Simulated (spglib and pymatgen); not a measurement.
Space group P-62m (No. 189); a = b = 7.2167 Å, c = 3.8912 Å, α = β = 90.00°, γ = 120.00°

```json
[
 {"atom": "Ho", "site": "3g", "symmetry": "m2m", "x": "0.4074", "y": "0.4074", "z": "0.5000"},
 {"atom": "Ni", "site": "1b", "symmetry": "-62m", "x": "0.0000", "y": "0.0000", "z": "0.5000"},
 {"atom": "Ni", "site": "2c", "symmetry": "-6..", "x": "0.3333", "y": "0.6667", "z": "0.0000"},
 {"atom": "Sn", "site": "3f", "symmetry": "m2m", "x": "0.0000", "y": "0.2570", "z": "0.0000"}
]
```

### Question
Compute the powder pattern for Cu Kα radiation (λ = 1.54184 Å).

### Answer
Simulated powder pattern, Cu Kα, λ = 1.54184 Å (kinematic, ideal powder, no thermal factors, no anomalous dispersion; the 30 strongest lines at most, above 1 %, up to 2θ = 90°):

```json
[
 {"2θ (°)": "24.67", "d (Å)": "3.608", "I/Imax (%)": "8.0", "hkl": "(1 1 -2 0)"},
 {"2θ (°)": "26.99", "d (Å)": "3.303", "I/Imax (%)": "3.8", "hkl": "(1 0 -1 1)"},
 {"2θ (°)": "28.56", "d (Å)": "3.125", "I/Imax (%)": "6.7", "hkl": "(2 0 -2 0)"},
 {"2θ (°)": "33.88", "d (Å)": "2.646", "I/Imax (%)": "100", "hkl": "(1 1 -2 1)"},
 {"2θ (°)": "36.89", "d (Å)": "2.436", "I/Imax (%)": "66", "hkl": "(2 0 -2 1)"},
 {"2θ (°)": "38.10", "d (Å)": "2.362", "I/Imax (%)": "46", "hkl": "(2 1 -3 0)"},
 {"2θ (°)": "43.44", "d (Å)": "2.083", "I/Imax (%)": "23", "hkl": "(3 0 -3 0)"},
 {"2θ (°)": "44.89", "d (Å)": "2.019", "I/Imax (%)": "9.5", "hkl": "(2 1 -3 1)"},
 {"2θ (°)": "46.69", "d (Å)": "1.946", "I/Imax (%)": "21", "hkl": "(0002)"},
 {"2θ (°)": "52.81", "d (Å)": "1.733", "I/Imax (%)": "13", "hkl": "(3 1 -4 0)"},
 {"2θ (°)": "53.51", "d (Å)": "1.713", "I/Imax (%)": "2.3", "hkl": "(1 1 -2 2)"},
 {"2θ (°)": "55.65", "d (Å)": "1.652", "I/Imax (%)": "2.2", "hkl": "(2 0 -2 2)"},
 {"2θ (°)": "56.20", "d (Å)": "1.637", "I/Imax (%)": "3.7", "hkl": "(2 2 -4 1)"},
 {"2θ (°)": "58.27", "d (Å)": "1.583", "I/Imax (%)": "21", "hkl": "(3 1 -4 1)"},
 {"2θ (°)": "59.13", "d (Å)": "1.562", "I/Imax (%)": "2.3", "hkl": "(4 0 -4 0)"},
 {"2θ (°)": "61.77", "d (Å)": "1.502", "I/Imax (%)": "22", "hkl": "(2 1 -3 2)"},
 {"2θ (°)": "64.24", "d (Å)": "1.450", "I/Imax (%)": "3.6", "hkl": "(4 0 -4 1)"},
 {"2θ (°)": "65.05", "d (Å)": "1.434", "I/Imax (%)": "2.6", "hkl": "(3 2 -5 0)"},
 {"2θ (°)": "65.66", "d (Å)": "1.422", "I/Imax (%)": "13", "hkl": "(3 0 -3 2)"},
 {"2θ (°)": "69.92", "d (Å)": "1.345", "I/Imax (%)": "22", "hkl": "(3 2 -5 1)"},
 {"2θ (°)": "73.12", "d (Å)": "1.294", "I/Imax (%)": "10.0", "hkl": "(3 1 -4 2)"},
 {"2θ (°)": "73.59", "d (Å)": "1.287", "I/Imax (%)": "3.4", "hkl": "(4 1 -5 1)"},
 {"2θ (°)": "76.16", "d (Å)": "1.250", "I/Imax (%)": "4.1", "hkl": "(5 0 -5 0)"},
 {"2θ (°)": "78.34", "d (Å)": "1.221", "I/Imax (%)": "8.8", "hkl": "(1 1 -2 3)"},
 {"2θ (°)": "79.73", "d (Å)": "1.203", "I/Imax (%)": "2.6", "hkl": "(3 3 -6 0)"},
 {"2θ (°)": "80.11", "d (Å)": "1.198", "I/Imax (%)": "6.7", "hkl": "(2 0 -2 3)"},
 {"2θ (°)": "80.75", "d (Å)": "1.190", "I/Imax (%)": "6.8", "hkl": "(5 0 -5 1)"},
 {"2θ (°)": "81.49", "d (Å)": "1.181", "I/Imax (%)": "5.4", "hkl": "(4 2 -6 0)"},
 {"2θ (°)": "83.81", "d (Å)": "1.154", "I/Imax (%)": "2.6", "hkl": "(3 2 -5 2)"},
 {"2θ (°)": "86.02", "d (Å)": "1.130", "I/Imax (%)": "3.4", "hkl": "(4 2 -6 1)"}
]
```

Structure: Materials Project mp-1079003, relaxed with DFT. Worked out with spglib and pymatgen to 0.01 Å.
